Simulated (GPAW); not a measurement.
Band structure of Sr₂Mg (P1, 6 atoms in the cell).

```
Sr2Mg
1.0
    4.25729     0.00000     0.00000
   -2.12865     3.68692     0.00000
    0.00000     0.00000    17.37583
Sr Mg
4 2
Direct
  0.00133   0.98418   0.99828
  0.33866   0.67829   0.79754
  0.32740   0.65827   0.20470
  0.32636   0.66825   0.50204
  0.00605   0.01515   0.64953
  0.00019   0.99586   0.34791
```

Computed with LDA (Perdew-Wang 92), GPAW PAW datasets LDA (gpaw-data 1.0.1) (plane waves; GPAW 25.7.0).

Settings: mode = pw; ecut = 800 eV; xc = LDA; kpts = 5 5 1; mesh shift (steps) = 0 0 0; occupations.name = methfessel-paxton; occupations.width = 0.2 eV; occupations.order = 0; nbands = -14; convergence.density = 1e-05 e/electron; symmetry.symmorphic = false; symmetry.tolerance = 0.0005; maxiter = 100; bandpath_npoints = 40.

The starting cell comes from a database of computed structures (which also holds hypothetical and non-ambient phases and stackings), without a prior relaxation at this level. Its atoms were displaced at random from the sites of space group no. 187.

Levels in eV from the Fermi level, bands 27 to 34:
| point | 27 | 28 | 29 | 30 | 31 | 32 | 33 | 34 |
|---|---|---|---|---|---|---|---|---|
| Γ | -3.30 | -2.12 | -1.94 | -0.46 | 0.41 | 1.51 | 1.82 | 2.15 |
| M | -1.45 | -1.21 | -0.89 | -0.55 | -0.02 | 0.15 | 0.25 | 0.52 |
| K | -0.73 | -0.54 | -0.52 | -0.21 | -0.16 | 0.06 | 0.20 | 0.29 |
| A | -2.97 | -2.76 | -1.30 | -0.86 | 0.71 | 1.16 | 2.10 | 2.18 |
| L | -1.43 | -1.28 | -0.73 | -0.67 | 0.02 | 0.09 | 0.24 | 0.55 |
| H | -0.71 | -0.54 | -0.52 | -0.32 | -0.04 | 0.00 | 0.06 | 0.28 |

Bands cross the Fermi level along this path, so the cell is metallic at this level.
